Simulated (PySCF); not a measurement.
Gas-phase reaction: 2 borazine + 3 H2 → 3 B2H6 + 3 N2

Energies from PySCF, thermal terms from the rigid-rotor harmonic-oscillator model, ideal gas at 1 bar. † marks an energy on the PBE0/def2-TZVP geometry and frequencies. MP2 freezes the core. All species are closed-shell singlets. B3LYP is the form with VWN-RPA correlation. MP2 isn't extrapolated to the basis-set limit.

LDA/def2-TZVP† gives ΔH°(298 K) = 1327 kJ.

What do MP2/def2-TZVPP†, PBE/def2-TZVP†, B3LYP/def2-TZVP† give?

MP2/def2-TZVPP†: 1102 kJ; PBE/def2-TZVP†: 1095 kJ; B3LYP/def2-TZVP†: 1112 kJ. For scale, ΔH°(298 K) is 1327 kJ at this level, 1130 kJ at ωB97M-V/def2-TZVP†, and runs from 1052 to 1510 kJ over the 18 levels computed.
